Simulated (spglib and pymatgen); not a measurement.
# Rb2Mo3O10: one structure

Space group C2/c (No. 15); a = 14.1671 Å, b = 8.1530 Å, c = 9.1871 Å, α = γ = 90.00°, β = 98.06°

```json
[
 {"atom": "Rb", "site": "8f", "symmetry": "1", "x": "0.3182", "y": "0.0860", "z": "0.3411"},
 {"atom": "Mo", "site": "8f", "symmetry": "1", "x": "0.1078", "y": "0.0728", "z": "0.0218"},
 {"atom": "Mo", "site": "4e", "symmetry": "2", "x": "0.0000", "y": "0.2899", "z": "0.2500"},
 {"atom": "O", "site": "8f", "symmetry": "1", "x": "0.1194", "y": "0.2273", "z": "0.1806"},
 {"atom": "O", "site": "8f", "symmetry": "1", "x": "0.0250", "y": "0.0817", "z": "0.4076"},
 {"atom": "O", "site": "8f", "symmetry": "1", "x": "0.3594", "y": "0.3103", "z": "0.1171"},
 {"atom": "O", "site": "8f", "symmetry": "1", "x": "0.2009", "y": "0.0579", "z": "0.5809"},
 {"atom": "O", "site": "8f", "symmetry": "1", "x": "0.0517", "y": "0.4206", "z": "0.3832"}
]
```

Primitive lattice vectors (Å):
```
 7.0836  -4.0765   0.0000
 7.0836   4.0765   0.0000
-1.2888   0.0000   9.0962
```

Question: Compute the reciprocal basis b1, b2, b3 (a_i·b_j = 2π δ_ij).

Answer: rows in 1/Å:
```
 0.4435  -0.7707   0.0628
 0.4435   0.7707   0.0628
 0.0000   0.0000   0.6907
```

Zone volume 0.4722 Å⁻³.

Question: Reduce the Γ-centred 4×4×4 Monkhorst–Pack mesh by symmetry and time reversal: how many points are left?

Answer: 24 of 64.

Structure: Materials Project mp-541075, relaxed with DFT. Analysis: spglib and pymatgen, 0.01 Å.
